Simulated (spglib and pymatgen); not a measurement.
Total pair distribution g(r) of the ideal crystal, all pairs weighted alike, broadened by a Gaussian of σ = 0.08 Å:

(r (Å), g(r)): (2.1, 0.00); (2.2, 0.03); (2.3, 0.55); (2.4, 2.18); (2.5, 2.20); (2.6, 0.86); (2.7, 0.48); (2.8, 2.00); (2.9, 3.89); (3.0, 3.02); (3.1, 1.49); (3.2, 0.65); (3.3, 0.59); (3.4, 1.10); (3.5, 0.99); (3.6, 0.39); (3.7, 0.27); (3.8, 0.29); (3.9, 0.18); (4.0, 0.37); (4.1, 0.83); (4.2, 1.50); (4.3, 1.43); (4.4, 0.93); (4.5, 0.39); (4.6, 0.28); (4.7, 0.44); (4.8, 1.09); (4.9, 1.75); (5.0, 1.49); (5.1, 1.35); (5.2, 1.65); (5.3, 1.58); (5.4, 1.50); (5.5, 1.01); (5.6, 0.51); (5.7, 0.60); (5.8, 0.79); (5.9, 0.76); (6.0, 0.85)

Question: Pick the candidate that matches the pair distribution.
A) Ho2SiGe, Amm2 (No. 38), a = 3.8637 Å, b = 4.2451 Å, c = 10.5422 Å, α = β = γ = 90.00°
B) HoCoGe, Pnma (No. 62), a = 6.8556 Å, b = 4.2165 Å, c = 7.0604 Å, α = β = γ = 90.00°
C) Ho(GeRh)2, I4/mmm (No. 139), a = b = 4.1011 Å, c = 10.2593 Å, α = β = γ = 90.00°
D) HoCoGe2, Cmcm (No. 63), a = 4.0993 Å, b = 16.4796 Å, c = 4.0909 Å, α = β = γ = 90.00°

Answer: B, HoCoGe, Pnma (No. 62), a = 6.8556 Å, b = 4.2165 Å, c = 7.0604 Å, α = β = γ = 90.00°

Other candidates: HoCoGe2, DFT-relaxed, Materials Project mp-1078737; Ho(GeRh)2, DFT-relaxed, Materials Project mp-569650; Ho2SiGe, DFT-relaxed, Materials Project mp-1223968.

Coordinates from mp-1095599 of the Materials Project (computed, not measured). (spglib and pymatgen; tolerance 0.01 Å.)
